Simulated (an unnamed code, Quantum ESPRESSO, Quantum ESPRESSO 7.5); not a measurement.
# 1T-PbTe2, 1 layer: biaxial strain by an ASE script

Aim: band edges, gap and stiffness of 1T-PbTe2, 1 layer under biaxial strain.

Method: plane-wave DFT, PBE, GBRV ultrasoft pseudopotentials (geometry by the unnamed code with PAW datasets; geometry under PBE), in Quantum ESPRESSO 7.5.

Report form: the programs' logs are mostly left out.

## 1. The structure

The cell holds 3 atoms: 2 Te and 1 Pb. Cell: a = 3.875 Å, b = 3.875 Å, c = 18.073 Å, α = 90.0°, β = 90.0°, γ = 120.0°. It derives from PbTe2. Vacuum lies along c.

This sheet is a model structure: its symmetry is held, and its stability is not tested here.

## 2. Relaxation with the unnamed code

A relaxation in the unnamed code fixes the structure of this slab for the runs on it.

input.yaml

```yaml
crystal:
  lattice:
    - [3.875042, 0.0, 0.0]
    - [-1.937521, 3.3558848127, 0.0]
    - [0.0, 0.0, 18.0727701939]
  atoms:
    - { symbol: Te, position: [0.6666666667, 0.3333333333, 0.4149889541] }
    - { symbol: Pb, position: [0.0, 0.0, 0.5] }
    - { symbol: Te, position: [0.3333333333, 0.6666666667, 0.5850110459] }
kpoints:
  mp_grid: { grid: [12, 12, 1] }
hamiltonian:
  xc: pbe
scf:
  occupations: { method: fermi_dirac, width: 0.05 }
  convergence: { dr2_threshold: 1.0e-08 }
efield:
  axis: 3
  dipole_correction: true
  ramp_position: 0.97
  ramp_width: 0.04
relax:
  f_tol: 0.01
  cell: { fix: [c, alpha, beta] }
output:
  write_potential: true
  write_density: true
  volumetric_format: npy
```

Run with:

```console
$ dft run input.yaml --threads 2 --pin off --max-ram 4096MiB --backend cpu --events-out ev --progress --plain --runs-dir out
```

It took 30 s on 2 threads of Arm Neoverse V2, shared host; peak memory 0.52 GiB.

Relaxation path:

| step | energy less that of the first step (eV) | largest force component (eV/Å) | pressure (GPa) | volume (Å³) |
| --- | --- | --- | --- | --- |
| 1 | 0.0000 | 5.2089 | 10.22 | 235.02 |
| 2 | -1.7165 | 2.2833 | 5.02 | 241.56 |
| 3 | -2.3625 | 0.8588 | 1.76 | 260.50 |
| 4 | -2.4932 | 0.2701 | 0.53 | 269.78 |
| 5 | -2.5102 | 0.0161 | -0.06 | 275.18 |
| 6 | -2.5106 | 0.0006 | 0.00 | 273.80 |
| 7* | -2.5125 | 0.0008 | 0.00 | 273.80 |

Relaxation steps marked * repeat the geometry before them on a plane-wave basis chosen anew for their cell, so energy and pressure can jump there.

Forces are held to the 6 operations that the run works with; a distortion that breaks them can't arise in this run.

| cell as run | before | after | change |
| --- | --- | --- | --- |
| a (Å) | 3.875 | 4.183 | +7.9 % |
| b (Å) | 3.875 | 4.183 | +7.9 % |

The atoms that moved most (Å, along periodic axes as changes of fractional coordinates times the final cell, across vacuum about the mean position):

| atom | dx | dy | dz | length |
| --- | --- | --- | --- | --- |
| Te1 | 0.000 | 0.000 | -0.394 | 0.394 |
| Te3 | 0.000 | 0.000 | 0.394 | 0.394 |

Final coordinates:

```xyz
3
Lattice="4.1826 0.0000 0.0000 -2.0913 3.6222 0.0000 0.0000 0.0000 18.0728" Properties=species:S:1:pos:R:3
Te    2.0913    1.2074    7.1058
Pb    0.0000    0.0000    9.0364
Te    0.0000    2.4148   10.9670
```

This step gave:

* free energy: -25865.9781 eV
* energy at zero smearing: -25865.9636 eV
* smearing term TS: 0.02894 eV
* Fermi energy: -0.3288 eV
* symmetry operations: 6
* work function of the upper face: 5.332 eV
* work function of the lower face: 5.332 eV
* dipole along the normal: 7.70e-6 e·Å

## 3. The script

Under ESM bc1 levels count from the vacuum, or from the mean of the two vacuum levels where the sheet has a dipole, so band edges at unlike strains can be compared.

Level of this step: plane-wave DFT, PBE, GBRV ultrasoft pseudopotentials (Quantum ESPRESSO 7.5).

run.py

```python
import json
import numpy as np
from ase import Atoms
from ase.calculators.espresso import Espresso, EspressoProfile

profile = EspressoProfile(command='mpirun -n 2 pw.x -nk 2', pseudo_dir='../pseudo')
pseudopotentials = {'Pb': 'pb_pbe_v1.uspp.F.UPF', 'Te': 'te_pbe_v1.uspp.F.UPF'}
system = {'ecutwfc': 40, 'ecutrho': 200, 'occupations': 'smearing', 'smearing': 'fd', 'degauss': 0.002}


def calculator(name, kpts, **extra):
    data = dict(control=dict(tprnfor=True, verbosity='high', disk_io='none'),
                system=system | extra,
                electrons=dict(conv_thr=1e-09, mixing_beta=0.4, mixing_mode='plain',
                               electron_maxstep=100))
    return Espresso(profile=profile, directory=name, pseudopotentials=pseudopotentials, kpts=kpts, input_data=data)


def centre(atoms):
    z = atoms.positions[:, 2]
    atoms.positions[:, 2] -= (z.max() + z.min()) / 2  # ESM wants the slab about z = 0
    return atoms

sheet = Atoms(
    ['Te', 'Pb', 'Te'],
    scaled_positions=[
        [0.6666666667, 0.3333333333, 0.3931764831],
        [0.0000000000, 0.0000000000, 0.5000000008],
        [0.3333333333, 0.6666666667, 0.6068235161]],
    cell=[
        [4.182562093179, 0.000000000000, 0.000000000000],
        [-2.091281046589, 3.622205025599, 0.000000000000],
        [0.000000000000, 0.000000000000, 18.072770193900]],
    pbc=True)

rows = []
for strain in [-0.03, -0.015, 0.0, 0.015, 0.03]:
    atoms = sheet.copy()
    atoms.set_cell(sheet.cell.array * [[1 + strain], [1 + strain], [1]], scale_atoms=True)
    atoms = centre(atoms)
    atoms.calc = calculator(f's{strain:+.3f}', (12, 12, 1), assume_isolated='esm', esm_bc='bc1', nbnd=17)
    energy = atoms.get_potential_energy()
    levels = np.array([atoms.calc.get_eigenvalues(kpt=i) for i in range(len(atoms.calc.get_ibz_k_points()))])
    top, bottom = levels[:, 12].max(), levels[:, 13].min()
    direct = (levels[:, 13] - levels[:, 12]).min()
    rows.append([strain, energy, top, bottom, direct])
    print(f'strain {strain:+.3f}: E = {energy:.5f} eV, valence top {top:.3f}, conduction bottom {bottom:.3f}, '
          f'gap {bottom - top:.3f}, least direct gap {direct:.3f} eV')

x, energy, top, bottom, direct = np.array(rows).T
area = np.linalg.norm(np.cross(*sheet.cell[:2]))
stiffness = np.polyfit(x, energy, 2)[0] / area * 16.0218  # C11 + C12, heights clamped
print(f'valence and conduction edges move by {np.polyfit(x, top, 1)[0]:.2f} and {np.polyfit(x, bottom, 1)[0]:.2f} eV per unit biaxial strain')
print(f'C11 + C12 with clamped heights: {stiffness:.1f} N/m')
json.dump(dict(rows=rows, stiffness=stiffness), open('result.json', 'w'))
```

Run with:

```console
$ OMP_NUM_THREADS=1 python run.py
```

Numbers from this step:

* biaxial stiffness: 56.52 N/m

Band edge from the vacuum level against biaxial strain:

| biaxial strain (%) | valence top (eV) | conduction bottom (eV) |
| --- | --- | --- |
| -3.00 | -4.73 | -5.35 |
| -1.50 | -4.88 | -5.42 |
| 0.00 | -5.01 | -5.50 |
| 1.50 | -5.13 | -5.56 |
| 3.00 | -5.24 | -5.62 |

The gap by biaxial strain:

| biaxial strain (%) | on the mesh (eV) | least direct (eV) |
| --- | --- | --- |
| -3.00 | -0.615 | 0.0701 |
| -1.50 | -0.549 | 0.055 |
| 0.00 | -0.489 | 0.0373 |
| 1.50 | -0.434 | 0.018 |
| 3.00 | -0.388 | 0 |

Energy over the lowest against biaxial strain:

| biaxial strain (%) | energy over the lowest (meV) |
| --- | --- |
| -3.00 | 49.3 |
| -1.50 | 11.2 |
| 0.00 | 0 |
| 1.50 | 12.8 |
| 3.00 | 46.8 |

## 4. The script: RPBE, GBRV ultrasoft

Level of this step: plane-wave DFT, RPBE, GBRV ultrasoft pseudopotentials made under PBE (Quantum ESPRESSO 7.5). input_dft overrides the functional of the files.

run.py, as its differences from the input of step 3:

```diff
@@ -7,3 +7,3 @@
 pseudopotentials = {'Pb': 'pb_pbe_v1.uspp.F.UPF', 'Te': 'te_pbe_v1.uspp.F.UPF'}
-system = {'ecutwfc': 40, 'ecutrho': 200, 'occupations': 'smearing', 'smearing': 'fd', 'degauss': 0.002}
+system = {'ecutwfc': 40, 'ecutrho': 200, 'input_dft': 'rpbe', 'occupations': 'smearing', 'smearing': 'fd', 'degauss': 0.002}
```

Run with:

```console
$ OMP_NUM_THREADS=1 python run.py
```

This step gave:

| Quantity | Value |
| --- | --- |
| biaxial stiffness | 57.69 N/m |

Band edge from the vacuum level against biaxial strain:

| biaxial strain (%) | valence top (eV) | conduction bottom (eV) |
| --- | --- | --- |
| -3.00 | -4.66 | -5.26 |
| -1.50 | -4.80 | -5.34 |
| 0.00 | -4.93 | -5.42 |
| 1.50 | -5.06 | -5.48 |
| 3.00 | -5.16 | -5.55 |

Gap against biaxial strain:

| biaxial strain (%) | on the mesh (eV) | least direct (eV) |
| --- | --- | --- |
| -3.00 | -0.608 | 0.0648 |
| -1.50 | -0.543 | 0.0434 |
| 0.00 | -0.483 | 0.0257 |
| 1.50 | -0.428 | 0.0117 |
| 3.00 | -0.382 | 0.001 |

Table of energy over the lowest by biaxial strain:

| biaxial strain (%) | energy over the lowest (meV) |
| --- | --- |
| -3.00 | 116 |
| -1.50 | 51.0 |
| 0.00 | 13.2 |
| 1.50 | 0 |
| 3.00 | 8.39 |

## 5. The arithmetic

Under equal strain ε in the plane, E = A (C11 + C12) ε². From the points at ±1.5 %: d²E/dε² = (11.20 + 12.84 − 2 × 0.00) meV / 0.015² = 107 eV, and 107/(2 × 15.150 Å²) × 16.02 = 56 N/m.

## 6. Summary of results

```
C11 + C12, heights clamped, PBE, GBRV ultrasoft                   : 57 N/m
C11 + C12, heights clamped, RPBE, GBRV ultrasoft (made under PBE) : 58 N/m
```

In words: The sheet's biaxial stiffness comes to 57 N/m (PBE, GBRV ultrasoft). The bands overlap at every strain: the sheet is a metal, and edges by band count are no gaps. Heights are clamped under strain, which makes a sheet with several atomic planes too stiff. Zero strain is the PBE cell; under RPBE the energy is lowest near +1.6 %, so its stiffness is taken away from its own minimum. Semilocal gaps are too small. Spin-orbit coupling is left out; depending on the atoms that carry the levels of interest, it can split and shift them by tenths of an eV to an eV or more.

[Logs are printed without paths, hosts, clocks, repeated set-up lines and the standing remarks that a program may print on its own settings, such as how far it seeks lower states.]

[Hosts, paths, dates, database ids (printed as entryN), source tags and the programs' standing remarks are cut or masked in the printed files.]

[Maps of the electrostatic potential energy from the unnamed code leave out the sawtooth potential of an applied field or a dipole correction, so their vacuum need not be flat; planar profiles and work functions include it.]
